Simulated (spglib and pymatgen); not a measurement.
Space group P4₂/mnm (No. 136); a = b = 9.992 Å, c = 5.184 Å, α = β = γ = 90.00°

```csv
atom,site,symmetry,x,y,z
Al,2a,m.mm,0.0000,0.0000,0.0000
Al,8i,m..,0.0671,0.7387,0.0000
Nb,4f,m.2m,0.3965,0.3965,0.0000
Nb,8i,m..,0.1278,0.4648,0.0000
Nb,8j,..m,0.1814,0.1814,0.2525
```

Do the factor-group analysis of the Γ-point phonons.

Point group 4/mmm, 30 atoms in the primitive cell, 90 modes. Γ = 7A1g + 6A2g + 6B1g + 7B2g + 8Eg + 3A1u + 6A2u + 6B1u + 3B2u + 15Eu. Acoustic: A2u + Eu. IR active: 5A2u + 14Eu. Raman active: 7A1g + 6B1g + 7B2g + 8Eg. Silent: 6A2g + 3A1u + 6B1u + 3B2u. (Labels as in phonopy's character tables, standard setting.)

Which tensor components does the point group allow?


```
Item                                                                                   Result
------------------------  -------------------------------------------------------------------
Point group                                                                             4/mmm
Centre of inversion                                                                       yes
Chiral (Sohncke) group                                                                     no
Spontaneous polarisation                                                            forbidden
Dielectric tensor                                       2 independent; non-zero ε11, ε22, ε33
Piezoelectric tensor                                                                 all zero
Elastic tensor            6 independent; non-zero C11, C12, C13, C22, C23, C33, C44, C55, C66
```

(Cartesian frame: a along x, b in the xy plane; Voigt indices.)

Coordinates from mp-18427 of the Materials Project (computed, not measured). By spglib and pymatgen, symprec 0.01 Å.
